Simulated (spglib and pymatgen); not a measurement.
Given:

```
CELL_PARAMETERS angstrom
      0.00000     5.28080     5.28080
      5.28080     0.00000     5.28080
      5.28080     5.28080     0.00000
ATOMIC_POSITIONS crystal
  Hf 0.75000 0.75000 0.75000
  Hf 0.25000 0.25000 0.25000
  Co 0.00000 0.00000 0.00000
  Co 0.61469 0.61469 0.15593
  Co 0.38531 0.38531 0.84407
  Co 0.38531 0.84407 0.38531
  Co 0.61469 0.15593 0.61469
  Co 0.61469 0.61469 0.61469
  Co 0.38531 0.38531 0.38531
  Co 0.84407 0.38531 0.38531
  Co 0.15593 0.61469 0.61469
  Co 0.00000 0.00000 0.33748
  Co 0.00000 0.00000 0.66252
  Co 0.33748 0.66252 0.00000
  Co 0.66252 0.33748 0.00000
  Co 0.33748 0.00000 0.00000
  Co 0.66252 0.00000 0.00000
  Co 0.00000 0.33748 0.66252
  Co 0.00000 0.66252 0.33748
  Co 0.00000 0.33748 0.00000
  Co 0.00000 0.66252 0.00000
  Co 0.66252 0.00000 0.33748
  Co 0.33748 0.00000 0.66252
  B  0.72523 0.72523 0.27477
  B  0.27477 0.27477 0.72523
  B  0.27477 0.72523 0.72523
  B  0.72523 0.27477 0.27477
  B  0.72523 0.27477 0.72523
  B  0.27477 0.72523 0.27477
```

Problem. Reduce this cell to its standard setting and name the space group.

Solution. Cubic, point group m-3m, Pearson symbol cF116; the primitive cell holds 29 atoms. Sites, in one of the equivalent choices of origin:

Space group Fm-3m (No. 225); a = b = c = 10.5616 Å, α = β = γ = 90.00°

```csv
atom,site,symmetry,x,y,z
Hf,8c,-43m,0.2500,0.2500,0.2500
Co,4a,m-3m,0.0000,0.0000,0.0000
Co,32f,.3m,0.3853,0.3853,0.3853
Co,48h,m.m2,0.0000,0.1687,0.1687
B,24e,4m.m,0.0000,0.0000,0.2748
```

The structure is the DFT-relaxed one (GGA, GGA+U or r2SCAN) of Materials Project entry mp-1194066. By spglib and pymatgen, symprec 0.01 Å.
